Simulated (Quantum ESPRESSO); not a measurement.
Rb2NaBiBr6, space group Fm-3m (No. 225):

```yaml
crystal:
  lattice:
    - [0.00000, 5.77855, 5.77855]
    - [5.77855, 0.00000, 5.77855]
    - [5.77855, 5.77855, 0.00000]
  atoms:
    - { symbol: Rb, position: [0.75000, 0.75000, 0.75000] }
    - { symbol: Rb, position: [0.25000, 0.25000, 0.25000] }
    - { symbol: Na, position: [0.50000, 0.50000, 0.50000] }
    - { symbol: Bi, position: [0.00000, 0.00000, 0.00000] }
    - { symbol: Br, position: [0.75217, 0.24783, 0.24783] }
    - { symbol: Br, position: [0.24783, 0.75217, 0.75217] }
    - { symbol: Br, position: [0.24783, 0.75217, 0.24783] }
    - { symbol: Br, position: [0.75217, 0.24783, 0.75217] }
    - { symbol: Br, position: [0.24783, 0.24783, 0.75217] }
    - { symbol: Br, position: [0.75217, 0.75217, 0.24783] }
```
Geometry: a computed entry of the Materials Project; it was not checked against measured cells. It is Rb2NaBiBr6 in Fm-3m; whether this form has been observed was not checked. Stability against distortions was not tested.

```json
[
 {"site": "Rb", "Wyckoff letter": "c", "site symmetry": "-43m"},
 {"site": "Na", "Wyckoff letter": "b", "site symmetry": "m-3m"},
 {"site": "Bi", "Wyckoff letter": "a", "site symmetry": "m-3m"},
 {"site": "Br", "Wyckoff letter": "e", "site symmetry": "4mm"}
]
```

Cores are frozen. Against all-electron runs on small test molecules, this scheme's |Vzz| missed by −5 % on Br.

**Question.** Where does symmetry force the field gradient to vanish or to be axial, and what does the PAW reconstruction of the field gradient on a scalar-relativistic PBE ground state (a modified build of Quantum ESPRESSO, JTH datasets) give?

**Answer.** 
| site | by symmetry | Vzz (a.u.) | η_Q |
|---|---|---|---|
| Rb | vanishes (cubic site) | 0 | – |
| Na | vanishes (cubic site) | 0 | – |
| Bi | vanishes (cubic site) | 0 | – |
| Br | axial, η = 0 (an axis of order 3 or more) | 2.246 | 0.00 |
